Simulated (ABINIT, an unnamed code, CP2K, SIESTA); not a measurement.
# One structure in several programs: CdO (Fm-3m, 2 atoms in the cell)

Self-consistent single point.

```xyz
2
Lattice="0.0000 2.3500 2.3500 2.3500 0.0000 2.3500 2.3500 2.3500 0.0000" Properties=species:S:1:pos:R:3 pbc="T T T"
Cd     0.0000     0.0000     0.0000
O      2.3500     2.3500     2.3500
```

Shared settings, as the unnamed code writes them: kpoints.mp_grid.grid = 8 8 8; scf.occupations.method = fermi_dirac; scf.occupations.width = 0.02 eV. Potentials and cutoffs stand in the table.

```tsv
code	model	pressure (GPa)	cutoff
unnamed code	LDA (PW92), default PAW files made with PBE	-6.86	420 eV
CP2K	LDA (Pade form), GPW, DZVP-MOLOPT-SR-GTH basis, GTH-PADE potentials (GTH_POTENTIALS)	-3.08	grid 500 Ry
ABINIT	LDA (PW92), PAW (JTH v2.0 LDA PAW)	-6.59	653 eV
SIESTA	LDA PW92, numerical atomic orbitals DZP, PseudoDojo LDA standard norm-conserving potentials (rewritten from UPF to PSML)	-11.32	grid 300 Ry
```

No clean gap comes from the unnamed code, CP2K, ABINIT and SIESTA: levels at the Fermi energy touch, overlap or are partly filled at this smearing.

The spread over the programs that give each value: pressure within 8.24 GPa.

CP2K and SIESTA use small atom-centred bases, whose incompleteness enters pressures, forces and empty levels differently from a plane-wave cutoff. The unnamed code's pressure is given at a fixed set of plane waves, as the other plane-wave codes print theirs; with its correction for the finite basis it is -6.21 GPa (the shift of 0.65 GPa shows how far the cutoff is from converged). In the pressure, CP2K (by 3.65) and SIESTA (by 4.59) lie more than 1 GPa from the median of the plane-wave programs.

The starting cell has typed, rounded lattice constants, without a prior relaxation at this level.

Left out of this page: GPAW, Elk and FLEUR (not drawn, or without a comparable value).

Keys are those of the unnamed code.
